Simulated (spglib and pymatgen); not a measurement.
Simulated powder pattern, Co Kα, λ = 1.79026 Å (kinematic, ideal powder, no thermal factors, no anomalous dispersion; the 14 strongest lines at most, above 1 %, up to 2θ = 90°):

```json
[
 {"2θ (°)": "16.61", "I/Imax (%)": "58"},
 {"2θ (°)": "23.11", "I/Imax (%)": "60"},
 {"2θ (°)": "33.25", "I/Imax (%)": "76"},
 {"2θ (°)": "33.59", "I/Imax (%)": "43"},
 {"2θ (°)": "37.69", "I/Imax (%)": "34"},
 {"2θ (°)": "41.17", "I/Imax (%)": "51"},
 {"2θ (°)": "47.24", "I/Imax (%)": "100"},
 {"2θ (°)": "47.98", "I/Imax (%)": "82"},
 {"2θ (°)": "48.23", "I/Imax (%)": "67"},
 {"2θ (°)": "56.37", "I/Imax (%)": "22"},
 {"2θ (°)": "69.81", "I/Imax (%)": "37"},
 {"2θ (°)": "78.80", "I/Imax (%)": "20"},
 {"2θ (°)": "89.36", "I/Imax (%)": "25"},
 {"2θ (°)": "89.91", "I/Imax (%)": "22"}
]
```

Problem. To which candidate does the pattern belong?
A) Lu2MnS4, Fd-3m, origin choice 1 (No. 227), a = b = c = 10.8780 Å, α = β = γ = 90.00°
B) Lu(MnAl2)4, I4/mmm (No. 139), a = b = 8.7634 Å, c = 5.1945 Å, α = β = γ = 90.00°
C) MnAlGe, P4/nmm, origin choice 1 (No. 129), a = b = 3.8582 Å, c = 5.9852 Å, α = β = γ = 90.00°
D) MnAlF5, Cmcm (No. 63), a = 3.5811 Å, b = 9.8861 Å, c = 9.4793 Å, α = β = γ = 90.00°

Solution. B, Lu(MnAl2)4, I4/mmm (No. 139), a = b = 8.7634 Å, c = 5.1945 Å, α = β = γ = 90.00°

Other candidates: Lu2MnS4, DFT-relaxed, Materials Project mp-14305; MnAlGe, DFT-relaxed, Materials Project mp-20757; MnAlF5, DFT-relaxed, Materials Project mp-28850.

Coordinates from mp-1103523 of the Materials Project (computed, not measured). Worked out with spglib and pymatgen to 0.01 Å.
